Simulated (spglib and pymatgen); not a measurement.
Space group P-6m2 (No. 187); a = 4.112 Å, b = 4.112 Å, c = 4.108 Å, α = 90.00°, β = 90.00°, γ = 120.00°

```json
[
 {"atom": "Pr", "site": "1f", "symmetry": "-6m2", "x": "0.6667", "y": "0.3333", "z": "0.5000"},
 {"atom": "Ni", "site": "1c", "symmetry": "-6m2", "x": "0.3333", "y": "0.6667", "z": "0.0000"},
 {"atom": "As", "site": "1a", "symmetry": "-6m2", "x": "0.0000", "y": "0.0000", "z": "0.0000"}
]
```

Question: Describe the stacking of atomic layers parallel to (100) and the surface mesh of an ideal cut.

Answer: Surface mesh 4.108 Å × 4.112 Å, angle 90.0°, area 16.89 Å². The stacking repeats (up to a lateral shift) every 3.561 Å. Layers (atoms within 0.1 Å grouped), per mesh:

```
layer  height (Å)  atoms  gap to next (Å)
-----  ----------  -----  ---------------
1            0.00     As             1.19
2            1.19     Ni             1.19
3            2.37     Pr             1.19
```

The structure is the DFT-relaxed one (GGA, GGA+U or r2SCAN) of Materials Project entry mp-1206687. By spglib and pymatgen, symprec 0.01 Å.
